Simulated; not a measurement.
Habitual settings against a tight run: ScNiC2 (P1, 8 atoms in the cell)

Self-consistent single point.

```yaml
crystal:
  lattice:
    - [3.37339, 0.00000, 0.00000]
    - [0.00000, 3.37339, 0.00000]
    - [0.00000, 0.00000, 7.25256]
  atoms:
    - { symbol: Sc, position: [0.01802, 0.47611, 0.65077] }
    - { symbol: Sc, position: [0.50075, 0.00631, 0.33723] }
    - { symbol: Ni, position: [0.98107, 0.01413, 0.00298] }
    - { symbol: Ni, position: [0.50385, 0.49621, 0.00185] }
    - { symbol: C, position: [0.00048, 0.50468, 0.17287] }
    - { symbol: C, position: [0.48549, 0.99411, 0.83393] }
    - { symbol: C, position: [0.00942, 0.50465, 0.35141] }
    - { symbol: C, position: [0.50092, 0.00380, 0.64897] }
```

Method: LDA (PW92), PAW files made with PBE (plane waves).

Base settings: basis.ecutwfc = 420 eV; kpoints.mp_grid.grid = 8 8 4; hamiltonian.xc = lda; hamiltonian.pseudopotentials = {kind: paw} (the program's default PAW files); scf.occupations.method = fermi_dirac; scf.occupations.width = 0.1 eV.

Tight run (finer mesh or higher cutoff; not a proven limit): basis.ecutwfc: 420 eV → 590 eV; kpoints.mp_grid.grid: 8 8 4 → 11 11 6; scf.convergence.dr2_threshold: default (1e-07 eV) → 1e-09 eV. It gave Fermi level (on the code's own zero) 13.85 eV; pressure -8.23 GPa; largest force (vector length) 3.957 eV/Å.

Quick runs, as changes from the base:
- A: the base itself
- B: basis.ecutwfc: 420 eV → 250 eV; kpoints.mp_grid.grid: 8 8 4 → 1 1 1; scf.occupations.method: fermi_dirac → methfessel_paxton; scf.occupations.width: 0.1 eV → 0.2 eV
- C: basis.ecutwfc: 420 eV → 295 eV; kpoints.mp_grid.grid: 8 8 4 → 4 4 4; scf.occupations.method: fermi_dirac → methfessel_paxton; scf.occupations.width: 0.1 eV → 0.2 eV
- D: basis.ecutwfc: 420 eV → 210 eV; kpoints.mp_grid.grid: 8 8 4 → 4 4 4; scf.occupations.method: fermi_dirac → methfessel_paxton; scf.occupations.width: 0.1 eV → 0.272 eV
- E: basis.ecutwfc: 420 eV → 210 eV; kpoints.mp_grid.grid: 8 8 4 → 2 2 2; scf.occupations.method: fermi_dirac → gaussian; scf.occupations.width: 0.1 eV → 0.5 eV; kpoints.mp_grid.shift: default → 0.5 0.5 0.5
- F: basis.ecutwfc: 420 eV → 295 eV; kpoints.mp_grid.grid: 8 8 4 → 8 8 8; scf.occupations.width: 0.1 eV → 0.272 eV; scf.convergence.dr2_threshold: default (1e-07 eV) → 0.0001 eV

Energies are extrapolated to zero smearing width, which holds to low order in the width alone.

Dashes: time of B, C, D, E, under 30 s.

The count of work is k-points × plane waves × bands × iterations; it is no time. Core times come from one kind of shared machine and are given to one figure; runs under 30 s give none.

Pressures in the table are the program's without its Pulay estimate, at a fixed set of plane waves; the tight run's value above holds the estimate.

The starting cell comes from a database of computed structures (which also holds hypothetical and non-ambient phases and stackings), without a prior relaxation at this level. Its atoms were displaced at random from the sites of space group no. 129. Spin polarisation is off. In the base run, with a pressure of about -8 GPa the cell is away from its equilibrium volume at this level. In the base run, forces exceed 1 eV/Å.

```
run  energy less tight (meV/atom)  pressure less tight (GPa)  largest miss in a force vector (eV/Å)  count of work / tight  core time / tight (rough)
---  ----------------------------  -------------------------  -------------------------------------  ---------------------  -------------------------
A                             0.7                      -0.18                                  0.012                   0.18                        0.2
B                          2566.3                     -57.75                                  8.557                0.00077                          –
C                           201.4                     -22.50                                  0.168                  0.027                          –
D                          3777.0                    -266.06                                  1.325                  0.016                          –
E                          3788.3                    -260.36                                  1.684                 0.0018                          –
F                           203.1                     -21.71                                  0.190                   0.15                        0.2
```

Among the runs at the tight run's level, the energy misses run from 0.7 to 3788.3 meV/atom.

Keys are those of the program.
